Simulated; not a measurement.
# Bands, cutoff and cost in G0W0 for NaSrYWO6 (F-43m)

How do accuracy and time trade against each other in G0W0 on NaSrYWO6 (F-43m)?

Main program and level: unnamed code; G0W0 on PBE, plane waves, PAW; PAW set soft_1.

## 1. Starting point

Symmetry: F-43m, No. 216, cubic system. Conventional cell: a = 8.344 Å, b = 8.344 Å, c = 8.344 Å, α = 90.00°, β = 90.00°, γ = 90.00°. Nearest to Na lie 12 O at 2.95 Å. Sr has 12 O at 2.95 Å nearest. Nearest to Y lie 6 O at 2.23 Å. Nearest to W lie 6 O at 1.95 Å. Nearest to O lie 1 W at 1.95 Å and 1 Y at 2.23 Å and 2 Sr at 2.95 Å and 2 Na at 2.95 Å. Farther neighbours and most contacts between anions are not listed.

The cell and positions are those that the Materials Project relaxed with its own functionals (PBE, PBE+U or r2SCAN), kept fixed. Spin-orbit coupling is left out unless a step names it.

## 2. 130 empty bands, screening to 54 eV

G0W0 replaces the xc potential by the self-energy, built once from these orbitals. Only a window of levels is corrected, while the sums run over the empty bands that the input names. This step takes PAW set soft_1 files.

Contents of input.yaml:

```yaml
crystal:
  lattice:
    - [0.0, 4.17201834, 4.17201834]
    - [4.17201834, 0.0, 4.17201834]
    - [4.17201834, 4.17201834, 0.0]
  atoms:
    - { symbol: Na, position: [0.25, 0.25, 0.25] }
    - { symbol: Sr, position: [0.75, 0.75, 0.75] }
    - { symbol: "Y", position: [0.5, 0.5, 0.5] }
    - { symbol: W, position: [0.0, 0.0, 0.0] }
    - { symbol: O, position: [0.76666543, 0.23333457, 0.23333457] }
    - { symbol: O, position: [0.23333457, 0.76666543, 0.76666543] }
    - { symbol: O, position: [0.76666543, 0.76666543, 0.23333457] }
    - { symbol: O, position: [0.23333457, 0.23333457, 0.76666543] }
    - { symbol: O, position: [0.23333457, 0.76666543, 0.23333457] }
    - { symbol: O, position: [0.76666543, 0.23333457, 0.76666543] }
kpoints:
  mp_grid: { grid: [4, 4, 4] }
hamiltonian:
  xc: pbe
  pseudopotentials: { kind: paw, paw: { folder: soft_1 } }
scf:
  occupations: { method: fixed }
gw:
  n_empty_bands: 130
  ecut_chi: 54
  qp_bands: [v3, c3]
  qp_kpoints: band_edges
  screening: { model: contour_deformation }
```

Started as:

```sh
$ dft run input.yaml --threads 2 --pin off --max-ram 92160MiB --backend cuda --events-out ev --progress --plain --runs-dir out --devices 1 --max-vram 13GiB
```

Numbers of over 12 decimals in the logs are rounded to 6 here.

Log:

```text
GPUs: using 1 of 1 available (devices: 1).
Engine: dft, x86_64-unknown-linux-gnu
Pseudopotentials: kind: paw
Pseudopotential: Na, paw, valence charge 9, recommended cutoff 420 eV (normal), soft_1/Na.paw
Pseudopotential: Sr, paw, valence charge 10, recommended cutoff 420 eV (normal), soft_1/Sr.paw
Pseudopotential: Y, paw, valence charge 11, recommended cutoff 420 eV (normal), soft_1/Y.paw
Pseudopotential: W, paw, valence charge 14, recommended cutoff 420 eV (normal), soft_1/W.paw
Pseudopotential: O, paw, valence charge 6, recommended cutoff 420 eV (normal), soft_1/O.paw
Functional definition: PBE
  parameter kappa = 0.804
  parameter beta = 0.066725
  exchange = pbe_x(kappa = kappa, mu = beta*pi^2/3)
  correlation = pbe_c(beta = beta)
device memory: the entry about to start is reckoned to put 1.9 GiB on a device that reports 47.2 GiB free (of which the cap on the GPU budget leaves the run 13.0 GiB)
GPU FFT provider: cuFFT
GPU libraries: cuBLAS 13.8.2, cuFFT 12.4.0, cuSOLVER 12.3.4
Crystal: 10 atoms, lattice volume = 145.234 Å³
Basis set: ecut = 420 eV, 2741 PW (Γ)
Bands: 50, of which v1, the nominal top of the filled ones, is band 40 counted from 1 (39 counted from 0)
Symmetry: 24 space group operations
Space group: F-43m (ITA 216), of the structure as read, at distance tolerance 5.3e-5 Å
k-points: 8 of 64 (time reversal used)
Non-local potential: Na, projectors of the file, l = 0: 3, l = 1: 2, l = 2: 1
Non-local potential: Sr, projectors of the file, l = 0: 3, l = 1: 2, l = 2: 2
Non-local potential: Y, projectors of the file, l = 0: 3, l = 1: 2, l = 2: 2, l = 3: 1
Non-local potential: W, projectors of the file, l = 0: 3, l = 1: 2, l = 2: 2, l = 3: 1
Non-local potential: O, projectors of the file, l = 0: 2, l = 1: 2, l = 2: 1
PAW form: soft (Blöchl's): semilocal exchange-correlation on the pseudo side does not see the compensation charge
PAW one-centre angular grid: Na, 110 points (default); XC on 64 Gauss nodes
PAW one-centre angular grid: Sr, 110 points (default); XC on 64 Gauss nodes
PAW one-centre angular grid: Y, 590 points (default); XC on 64 Gauss nodes
PAW one-centre angular grid: W, 590 points (default); XC on 64 Gauss nodes
PAW one-centre angular grid: O, 110 points (default); XC on 64 Gauss nodes
Initial density: superposition of atomic densities (chi_scale 0.1, normalization cell, long waves kept (reshape's long-wave potential 0.02 eV rms))
Initial wavefunctions: pseudopotential atomic-orbital guess
GPU buffer pool allocated for 64000 grid points (all kernels)
GPU transforms: local potential and band sums: pruned to the plane-wave sphere, on 40×40×40
Functional: x = pbe(κ = 0.804, μ = 0.219515), c = pbe(β = 0.066725)
SCF iter   1: F=—  HF=-22688.253900 eV  |F-HF|=—  |Δ(HF+E_count)|=         —  Δρ=8.63e-2  dr2=2.55e1  ethr=3.10e-3  ⟨swp⟩=5.6  Hψ=1482  notcnv=0  defer=56
preconditioner: auto → Resta (q_TF=auto, 2.470 Å⁻¹)  ε∞=3.8  [insulator: Δε(μ)=3.196 eV  Ē_g=14.181 eV  n_scr=26 (ndim 8)  ℏωp=23.9 eV  f_vac=0.000  ε∞_Penn≈3.8]
SCF iter   2: F=—  HF=-22682.035132 eV  |F-HF|=—  |Δ(HF+E_count)|=    6.22e0  Δρ=3.38e-2  dr2=1.57e0  ethr=3.10e-3  ⟨swp⟩=4.2  Hψ=965  notcnv=0  defer=55
SCF iter   3: F=—  HF=-22681.768023 eV  |F-HF|=—  |Δ(HF+E_count)|=   2.67e-1  Δρ=1.43e-2  dr2=2.97e-1  ethr=1.96e-3  ⟨swp⟩=2.8  Hψ=692  notcnv=0  defer=57
SCF iter   4: F=—  HF=-22681.766356 eV  |F-HF|=—  |Δ(HF+E_count)|=   1.67e-3  Δρ=7.14e-3  dr2=6.06e-2  ethr=3.72e-4  ⟨swp⟩=2.4  Hψ=609  notcnv=0  defer=58
SCF iter   5: F=—  HF=-22681.779417 eV  |F-HF|=—  |Δ(HF+E_count)|=   1.31e-2  Δρ=1.96e-3  dr2=6.67e-3  ethr=7.58e-5  ⟨swp⟩=2.0  Hψ=576  notcnv=0  defer=58
SCF iter   6: F=—  HF=-22681.781881 eV  |F-HF|=—  |Δ(HF+E_count)|=   2.46e-3  Δρ=9.83e-4  dr2=2.77e-3  ethr=8.34e-6  ⟨swp⟩=3.0  Hψ=750  notcnv=0  defer=59
SCF iter   7: F=—  HF=-22681.781568 eV  |F-HF|=—  |Δ(HF+E_count)|=   3.13e-4  Δρ=3.73e-4  dr2=3.88e-4  ethr=3.47e-6  ⟨swp⟩=2.0  Hψ=534  notcnv=0  defer=59
SCF iter   8: F=—  HF=-22681.781535 eV  |F-HF|=—  |Δ(HF+E_count)|=   3.31e-5  Δρ=6.96e-5  dr2=9.53e-6  ethr=4.85e-7  ⟨swp⟩=2.0  Hψ=545  notcnv=0  defer=55
SCF iter   9: F=—  HF=-22681.781533 eV  |F-HF|=—  |Δ(HF+E_count)|=   1.39e-6  Δρ=1.90e-5  dr2=1.08e-6  ethr=1.19e-8  ⟨swp⟩=2.0  Hψ=682  notcnv=0  defer=54
SCF iter  10: F=-22681.781533 eV  HF=-22681.781533 eV  |F-HF|=1.76e-8  |Δ(HF+E_count)|=   2.23e-7  Δρ=4.16e-6  dr2=5.78e-8  ethr=1.25e-10  ⟨swp⟩=13.2  Hψ=2102  notcnv=0
SCF 1 converged in 10 iterations: F = -22681.781533 eV  dr2 = 5.78e-8
  greatest PAW one-centre occupation: 1.000 electrons in one spin orbital (limit 2), on the W atom at site 3 (counted from 0), in its partial waves of l = 0
device memory: the entry about to start is reckoned to put 2.4 GiB on a device that reports 47.7 GiB free (of which the cap on the GPU budget leaves the run 13.0 GiB)
NSCF: frozen V_eff on 8 k-points
the band table was solved once the SCF had ended and its energy, with any forces and stress, was formed, with the checks that follow a solve (1554 applications of the Hamiltonian). They found nothing against the state; the energy, forces and stress were not computed again (output.eigenvalues in the input reference)
device memory: the entry about to start is reckoned to put 2.9 GiB on a device that reports 46.5 GiB free (of which the cap on the GPU budget leaves the run 13.0 GiB)
NSCF: frozen V_eff on 8 k-points
G₀W₀ screening: q 1/8
[... further progress lines ...]
device memory: the entry about to start is reckoned to put 0.8 GiB on a device that reports 41.4 GiB free (of which the cap on the GPU budget leaves the run 13.0 GiB)
NSCF: frozen V_eff on 1 k-points
SCF converged after 10 iterations
Free energy (F): -22681.781533 eV
Harris-Foulkes:  -22681.781533 eV  (|F-HF|=1.76e-8)
Internal energy: -22681.781533 eV  (E = F + TS)
E sigma→0 (E₀):  -22681.781533 eV
Fermi energy:    7.282232 eV
--- Per-component energies (eV) ---
  E_band       = -669.787761
  E_kinetic    = 2086.455489
  E_local      = -5854.221143  (includes V_loc(G=0)·N_el)
  E_nonlocal   = 823.954978
  E_hartree    = 2030.491058
  E_xc         = -1089.504268
  E_vxc        = -1189.432605  (∫ρ·V_xc dr)
  E_paw        = -15350.433326  (= ΣΔE_a)
  E_vpaw       = -597.539141  (= ΣTr[D̂ρ^β])
  E_aug_tail   = 0.004794  (compensation charges beyond the density's cutoff)
  E_ewald      = -5328.529115
  E_smearing   = -0.000000  (= −TS)
  E_closure    = -0.000000  (closes the sum)
  Σ components = -22681.781533   (vs F -22681.781533, Δ=0.00e0)
--- Band table (eV; the first three rows and the last of 8) ---
  k-point 0: bands = [... 36 lower, 6.6952, 7.2822, 7.2822, 7.2822, 9.7644, 9.7644, 9.7644, 11.4814, ... 6 higher]
  k-point 1: bands = [... 36 lower, 6.3883, 7.0506, 7.0506, 7.1560, 10.1284, 10.2620, 10.2620, 12.2694, ... 6 higher]
  k-point 2: bands = [... 36 lower, 6.5351, 6.7800, 6.7800, 6.9789, 10.4843, 10.7236, 10.7236, 13.3741, ... 6 higher]
  k-point 7: bands = [... 36 lower, 6.2497, 6.2642, 6.7528, 6.9485, 10.5201, 10.5978, 11.1657, 13.7468, ... 6 higher]
--- G₀W₀: contour deformation, 6 samples at zero and on the imaginary axis and 2 off it, 64 q-points, 130 empty bands' worth ---
  eigenvalues of the whole cell's RPA ε∞ on this k-mesh (on a slab, of 1 + 4πα/V) = 4.3891, 4.3891, 4.3891; static W/v taken at q = 0 is 0.227839
  bands read: the sum over 170 bands ends inside a degenerate multiplet in 1 slot, whose members it reads at an even weight; the widest, k=6: bands 170 to 171 (counted from 1) at 1/2 each
  gw.qp_kpoints: band_edges: 8 of 8 stored k-points solved, in 1 pass; an edge of the gap read off the rows below is read off those points alone
    ik  band        ε_KS         Σx   Σc(E_QP)       V_xc       Z   E_QP_lin       E_QP  E_QP is
     0    38      7.2822   -25.7616     4.8682   -20.6803  0.7329     7.0683     7.0691  root
     0    39      7.2822   -25.7616     4.8682   -20.6803  0.7329     7.0683     7.0691  root
     0    40      7.2822   -25.7616     4.8682   -20.6803  0.7329     7.0683     7.0691  root
     0    41      9.7644   -13.3615    -3.7862   -18.3513  0.7930    10.9883    10.9679  root
     0    42      9.7644   -13.3615    -3.7862   -18.3513  0.7930    10.9883    10.9679  root
     0    43      9.7644   -13.3615    -3.7862   -18.3513  0.7930    10.9883    10.9679  root
     1    38      7.0506   -25.3618     4.8657   -20.2346  0.7313     6.7878     6.7891  root
     1    39      7.0506   -25.3618     4.8657   -20.2346  0.7313     6.7878     6.7891  root
     1    40      7.1560   -25.6002     4.8857   -20.4759  0.7315     6.9163     6.9174  root
     1    41     10.1284   -13.9826    -3.8306   -19.0556  0.7862    11.3948    11.3708  root
     1    42     10.2620   -14.5183    -3.7574   -19.5599  0.7816    11.5722    11.5462  root
     1    43     10.2620   -14.5183    -3.7574   -19.5599  0.7816    11.5722    11.5462  root
     2    38      6.7800   -25.0119     4.8983   -19.7963  0.7288     6.4606     6.4627  root
     2    39      6.7800   -25.0119     4.8983   -19.7963  0.7288     6.4606     6.4627  root
     2    40      6.9789   -25.3732     4.9279   -20.1644  0.7292     6.6964     6.6980  root
     2    41     10.4843   -14.6020    -3.9511   -19.8287  0.7788    11.7879    11.7600  root
     2    42     10.7236   -15.4281    -3.9096   -20.6983  0.7705    12.1188    12.0841  root
     2    43     10.7236   -15.4281    -3.9096   -20.6983  0.7705    12.1188    12.0841  root
     3    38      6.8589   -25.1066     4.8679   -19.9456  0.7297     6.5640     6.5657  root
     3    39      6.8589   -25.1066     4.8679   -19.9456  0.7297     6.5640     6.5657  root
     3    40      7.2664   -25.7242     4.8679   -20.6399  0.7327     7.0491     7.0500  root
     3    41      9.7425   -13.3014    -3.8572   -18.3599  0.7936    10.9642    10.9438  root
     3    42     10.6064   -15.4419    -3.7722   -20.5672  0.7725    11.9919    11.9594  root
     3    43     10.6064   -15.4419    -3.7722   -20.5672  0.7725    11.9919    11.9594  root
[...]
6    42     11.1674   -16.8440    -3.9561   -22.2730  0.7563    12.6896    12.6402  root
     6    43     11.1674   -16.8440    -3.9561   -22.2730  0.7563    12.6896    12.6402  root
     7    38      6.2642   -26.0806     4.8047   -20.9861  0.7423     5.9727     5.9744  root
     7    39      6.7528   -24.8289     4.7965   -19.7303  0.7307     6.4489     6.4507  root
     7    40      6.9485   -25.2134     4.9044   -20.0201  0.7289     6.6579     6.6596  root
     7    41     10.5201   -14.9894    -3.8812   -20.2002  0.7760    11.8806    11.8497  root
     7    42     10.5978   -15.4789    -3.7989   -20.6246  0.7724    11.9767    11.9445  root
     7    43     11.1657   -16.8263    -3.9608   -22.2592  0.7564    12.6871    12.6378  root
```

Run time: 15 s. Hardware: 1 × NVIDIA H100 80GB HBM3 (shared by 6 runs) with 2 threads of AMD EPYC 7R13 (Zen 3), shared host; peak memory 1.2 GiB; 12 s of CPU time.

This step gave:

| Item | Value |
| --- | --- |
| bands summed | 170 |
| RPA ε∞ on this mesh (eigenvalues) | 4.389, 4.389, 4.389 |
| plane waves in the screening matrix | 137 |
| q-points in the mesh | 64 |
| G0W0 gap on the mesh | 3.871 eV |
| k of the valence top | 0, 0, 0 |
| k of the conduction bottom | 0, -0.5, -0.5 |
| starting gap on the mesh | 2.453 eV |
| Z at the valence top | 0.7329 |
| Z at the conduction bottom | 0.7936 |
| least direct G0W0 gap on the computed points | 3.894 eV |

The gap on the mesh goes from 2.45 eV to 3.87 eV, a correction of +1.42 eV. Between the two edge states, bare exchange in place of the xc potential would open the gap by 10.20 eV, and correlation takes back 8.79 eV.

## 3. 370 empty bands, screening to 108 eV

Bands and screening cutoff are moved together, since each hides the error of the other.

input.yaml: that of step 2 with these lines changed.

```diff
@@ -24,4 +24,4 @@
 gw:
-  n_empty_bands: 130
-  ecut_chi: 54
+  n_empty_bands: 370
+  ecut_chi: 108
   qp_bands: [v3, c3]
```

Log:

```text
GPUs: using 1 of 1 available (devices: 1).
[...]
GPU FFT provider: cuFFT
GPU libraries: cuBLAS 13.8.2, cuFFT 12.4.0, cuSOLVER 12.3.4
Crystal: 10 atoms, lattice volume = 145.234 Å³
Basis set: ecut = 420 eV, 2741 PW (Γ)
Bands: 50, of which v1, the nominal top of the filled ones, is band 40 counted from 1 (39 counted from 0)
Symmetry: 24 space group operations
[...]
k-points: 8 of 64 (time reversal used)
[...]
GPU buffer pool allocated for 64000 grid points (all kernels)
[...]
SCF iter   1: F=—  HF=-22688.253900 eV  |F-HF|=—  |Δ(HF+E_count)|=         —  Δρ=8.63e-2  dr2=2.55e1  ethr=3.10e-3  ⟨swp⟩=5.6  Hψ=1482  notcnv=0  defer=56
[...]
SCF iter  10: F=-22681.781533 eV  HF=-22681.781533 eV  |F-HF|=1.76e-8  |Δ(HF+E_count)|=   2.23e-7  Δρ=4.16e-6  dr2=5.78e-8  ethr=1.25e-10  ⟨swp⟩=13.2  Hψ=2102  notcnv=0
SCF 1 converged in 10 iterations: F = -22681.781533 eV  dr2 = 5.78e-8
[...]
NSCF: frozen V_eff on 8 k-points
[...]
G₀W₀ screening: q 1/8
[... further progress lines ...]
[...]
SCF converged after 10 iterations
Free energy (F): -22681.781533 eV
[...]
Internal energy: -22681.781533 eV  (E = F + TS)
E sigma→0 (E₀):  -22681.781533 eV
Fermi energy:    7.282232 eV
[...]
--- Band table (eV; the first three rows and the last of 8) ---
  k-point 0: bands = [... 36 lower, 6.6952, 7.2822, 7.2822, 7.2822, 9.7644, 9.7644, 9.7644, 11.4814, ... 6 higher]
  k-point 1: bands = [... 36 lower, 6.3883, 7.0506, 7.0506, 7.1560, 10.1284, 10.2620, 10.2620, 12.2694, ... 6 higher]
  k-point 2: bands = [... 36 lower, 6.5351, 6.7800, 6.7800, 6.9789, 10.4843, 10.7236, 10.7236, 13.3741, ... 6 higher]
  k-point 7: bands = [... 36 lower, 6.2497, 6.2642, 6.7528, 6.9485, 10.5201, 10.5978, 11.1657, 13.7468, ... 6 higher]
[...]
0    38      7.2822   -25.7616     4.6328   -20.6803  0.7243     6.8298     6.8337  root
     0    39      7.2822   -25.7616     4.6328   -20.6803  0.7243     6.8298     6.8337  root
     0    40      7.2822   -25.7616     4.6328   -20.6803  0.7243     6.8298     6.8337  root
     0    41      9.7644   -13.3615    -4.1330   -18.3513  0.7872    10.6309    10.6211  root
     0    42      9.7644   -13.3615    -4.1330   -18.3513  0.7872    10.6309    10.6211  root
     0    43      9.7644   -13.3615    -4.1330   -18.3513  0.7872    10.6309    10.6211  root
     1    38      7.0506   -25.3618     4.6384   -20.2346  0.7231     6.5570     6.5618  root
     1    39      7.0506   -25.3618     4.6384   -20.2346  0.7231     6.5570     6.5618  root
[...]
7    40      6.9485   -25.2134     4.6844   -20.0201  0.7207     6.4341     6.4397  root
     7    41     10.5201   -14.9894    -4.2448   -20.2002  0.7689    11.5013    11.4860  root
     7    42     10.5978   -15.4789    -4.1630   -20.6246  0.7649    11.5963    11.5803  root
     7    43     11.1657   -16.8263    -4.3346   -22.2592  0.7478    12.2891    12.2640  root
```

Wall time 16 s (1 × NVIDIA H100 80GB HBM3 (shared by 6 runs) with 2 threads); peak memory 1.5 GiB.

Numbers from this step:

- bands summed: 410
- RPA ε∞ on this mesh (eigenvalues): 4.366, 4.366, 4.366
- plane waves in the screening matrix: 339
- q-points in the mesh: 64
- G0W0 gap on the mesh: 3.752 eV
- k of the valence top: 0, 0, 0
- k of the conduction bottom: 0, -0.5, -0.5
- starting gap on the mesh: 2.453 eV
- Z at the valence top: 0.7243
- Z at the conduction bottom: 0.7880
- least direct G0W0 gap on the computed points: 3.778 eV

Against the run with 4×4×4 mesh, 130 empty bands, screening to 54 eV, PAW set soft_1 files, the gap moves by −0.12 eV.

## 4. 796 empty bands, screening to 180 eV

input.yaml: that of step 3 with these lines changed.

```diff
@@ -24,4 +24,4 @@
 gw:
-  n_empty_bands: 370
-  ecut_chi: 108
+  n_empty_bands: 796
+  ecut_chi: 180.0
   qp_bands: [v3, c3]
```

Log:

```text
GPUs: using 1 of 1 available (devices: 1).
[...]
GPU FFT provider: cuFFT
GPU libraries: cuBLAS 13.8.2, cuFFT 12.4.0, cuSOLVER 12.3.4
Crystal: 10 atoms, lattice volume = 145.234 Å³
Basis set: ecut = 420 eV, 2741 PW (Γ)
Bands: 50, of which v1, the nominal top of the filled ones, is band 40 counted from 1 (39 counted from 0)
Symmetry: 24 space group operations
[...]
k-points: 8 of 64 (time reversal used)
[...]
1    39      7.0506   -25.3618     4.4270   -20.2346  0.7180     6.3400     6.3504  root
[...]
7    40      6.9485   -25.2134     4.4788   -20.0201  0.7156     6.2226     6.2341  root
     7    41     10.5201   -14.9894    -4.4473   -20.2002  0.7655    11.2928    11.2836  root
     7    42     10.5978   -15.4789    -4.3719   -20.6246  0.7614    11.3810    11.3715  root
     7    43     11.1657   -16.8263    -4.5642   -22.2592  0.7436    12.0493    12.0343  root
[key lines of the parts left out:]
SCF converged after 10 iterations
Free energy (F): -22681.781533 eV
Fermi energy:    7.282232 eV
```

Wall time 32 s (1 × NVIDIA H100 80GB HBM3 (shared by 6 runs) with 2 threads); peak memory 2.6 GiB; 45 s of CPU time.

Numbers from this step:

| Property | Result |
| --- | --- |
| bands summed | 836 |
| RPA ε∞ on this mesh (eigenvalues) | 4.349, 4.349, 4.349 |
| plane waves in the screening matrix | 821 |
| G0W0 gap on the mesh | 3.797 eV |
| k of the valence top | 0, 0, 0 |
| k of the conduction bottom | 0, -0.5, -0.5 |
| starting gap on the mesh | 2.453 eV |
| least direct G0W0 gap on the computed points | 3.822 eV |

Against the run with 4×4×4 mesh, 370 empty bands, screening to 108 eV, PAW set soft_1 files, the gap moves by +0.04 eV.

(Continued in part 2 of 2.)

[Paths, hosts, dates, memory and timing lines, banners, echoed tables and standing remarks are left out of the program output.]

[Logs are printed without paths, hosts, clocks, repeated set-up lines and the standing remarks that a program may print on its own settings, such as how far it seeks lower states.]

[Runs of the session that timed out or met a known fault of the program may be left out.]

[Cells called generated may have been cut or substituted from an entry of the Crystallography Open Database or the Materials Project.]

[Hosts, paths, dates, database ids (printed as entryN), source tags and the programs' standing remarks are cut or masked in the printed files.]
